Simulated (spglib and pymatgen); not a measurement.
Space group P-42₁m (No. 113); a = b = 8.4078 Å, c = 5.5838 Å, α = β = γ = 90.00°

| atom | site | symmetry | x | y | z |
|---|---|---|---|---|---|
| Ba | 4e | ..m | 0.1647 | 0.3353 | 0.4914 |
| Mg | 2a | -4.. | 0.0000 | 0.0000 | 0.0000 |
| Ge | 4e | ..m | 0.3590 | 0.1410 | 0.0419 |
| O | 2c | 2.mm | 0.5000 | 0.0000 | 0.1600 |
| O | 4e | ..m | 0.1385 | 0.6385 | 0.2682 |
| O | 8f | 1 | 0.1830 | 0.0788 | 0.1851 |

### Question
Compute the powder pattern for Ag Kα radiation (λ = 0.560885 Å).

### Answer
Simulated powder pattern, Ag Kα, λ = 0.560885 Å (kinematic, ideal powder, no thermal factors, no anomalous dispersion; the 30 strongest lines at most, above 1 %, up to 2θ = 30°):

| 2θ (°) | d (Å) | I/Imax (%) | hkl |
|---|---|---|---|
| 5.41 | 5.945 | 14 | (110) |
| 7.65 | 4.204 | 7.8 | (200) |
| 7.90 | 4.070 | 3.2 | (111) |
| 9.58 | 3.358 | 11 | (201) |
| 10.32 | 3.119 | 100 | (211) |
| 11.53 | 2.792 | 11 | (002) |
| 12.11 | 2.659 | 17 | (310) |
| 12.15 | 2.650 | 3.0 | (102) |
| 12.74 | 2.527 | 3.2 | (112) |
| 13.85 | 2.326 | 3.8 | (202) |
| 14.37 | 2.242 | 7.7 | (212) |
| 15.33 | 2.102 | 7.5 | (400) |
| 15.81 | 2.039 | 5.3 | (410) |
| 16.27 | 1.982 | 12 | (330) |
| 16.75 | 1.925 | 17 | (312) |
| 16.84 | 1.915 | 14 | (411) |
| 17.27 | 1.868 | 3.7 | (331) |
| 19.23 | 1.679 | 4.2 | (402) |
| 19.36 | 1.668 | 14 | (213) |
| 19.61 | 1.647 | 3.5 | (412) |
| 19.99 | 1.616 | 8.3 | (332) |
| 21.50 | 1.504 | 17 | (521) |
| 23.09 | 1.401 | 4.4 | (600) |
| 23.18 | 1.396 | 3.7 | (004)+(531) |
| 23.54 | 1.375 | 7.3 | (413) |
| 25.35 | 1.278 | 5.5 | (541) |
| 25.88 | 1.252 | 4.8 | (602) |
| 26.23 | 1.236 | 3.6 | (314) |
| 27.12 | 1.196 | 5.9 | (523) |
| 28.45 | 1.141 | 3.2 | (334)+(641) |

Coordinates from mp-1190545 of the Materials Project (computed, not measured). Analysis: spglib and pymatgen, 0.01 Å.
